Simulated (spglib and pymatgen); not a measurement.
## Nb3Co4B7 structure problem

```cif
data_B28Co16Nb12
_chemical_formula_sum 'Nb12 Co16 B28'
_space_group_name_H-M_alt 'Cmcm'
_space_group_IT_number 63
_space_group_name_Hall '-C 2c 2'
_cell_length_a 3.19257
_cell_length_b 18.32711
_cell_length_c 8.85734
_cell_angle_alpha 90.000
_cell_angle_beta 90.000
_cell_angle_gamma 90.000
loop_
_atom_site_label
_atom_site_type_symbol
_atom_site_symmetry_multiplicity
_atom_site_Wyckoff_symbol
_atom_site_fract_x
_atom_site_fract_y
_atom_site_fract_z
_atom_site_occupancy
Nb1 Nb 4 c 0.00000 0.30170 0.25000 1
Nb2 Nb 8 f 0.00000 0.58090 0.05500 1
Co1 Co 4 c 0.00000 0.45800 0.25000 1
Co2 Co 4 c 0.00000 0.15640 0.25000 1
Co3 Co 8 f 0.00000 0.19920 0.50540 1
B1 B 4 c 0.00000 0.04500 0.25000 1
B2 B 8 f 0.00000 0.10990 0.64770 1
B3 B 8 f 0.00000 0.71010 0.14440 1
B4 B 8 f 0.00000 0.01560 0.59350 1
```

Problem. Which lines does a powder of this crystal give with Cu Kα radiation (λ = 1.54184 Å)?

Solution. Simulated powder pattern, Cu Kα, λ = 1.54184 Å (kinematic, ideal powder, no thermal factors, no anomalous dispersion; the 30 strongest lines at most, above 1 %, up to 2θ = 90°):

| 2θ (°) | d (Å) | I/Imax (%) | hkl |
|---|---|---|---|
| 28.38 | 3.145 | 27 | (110) |
| 30.15 | 2.964 | 22 | (111) |
| 30.97 | 2.888 | 21 | (061) |
| 31.62 | 2.829 | 12 | (130) |
| 31.84 | 2.810 | 21 | (023) |
| 35.71 | 2.514 | 23 | (062) |
| 36.19 | 2.482 | 13 | (043) |
| 37.35 | 2.407 | 17 | (150) |
| 37.73 | 2.384 | 7.7 | (132) |
| 39.33 | 2.291 | 26 | (080) |
| 40.75 | 2.214 | 28 | (004) |
| 41.97 | 2.153 | 64 | (113)+(024) |
| 42.59 | 2.123 | 12 | (063) |
| 42.75 | 2.115 | 100 | (152) |
| 44.34 | 2.043 | 20 | (133) |
| 44.77 | 2.024 | 20 | (170) |
| 45.99 | 1.974 | 23 | (171) |
| 50.42 | 1.810 | 9.6 | (083) |
| 52.47 | 1.744 | 7.5 | (134) |
| 54.16 | 1.693 | 7.3 | (0 10 2) |
| 55.63 | 1.652 | 7.6 | (045) |
| 57.76 | 1.596 | 26 | (200) |
| 57.92 | 1.592 | 9.8 | (084) |
| 61.79 | 1.501 | 7.4 | (135) |
| 62.59 | 1.484 | 8.3 | (193) |
| 70.66 | 1.333 | 7.6 | (175) |
| 72.12 | 1.310 | 8.1 | (280) |
| 73.08 | 1.295 | 9.0 | (204) |
| 77.01 | 1.238 | 24 | (1 13 2) |
| 80.53 | 1.193 | 13 | (176)+(2 10 1) |

Coordinates from mp-4212 of the Materials Project (computed, not measured). Worked out with spglib and pymatgen to 0.01 Å.
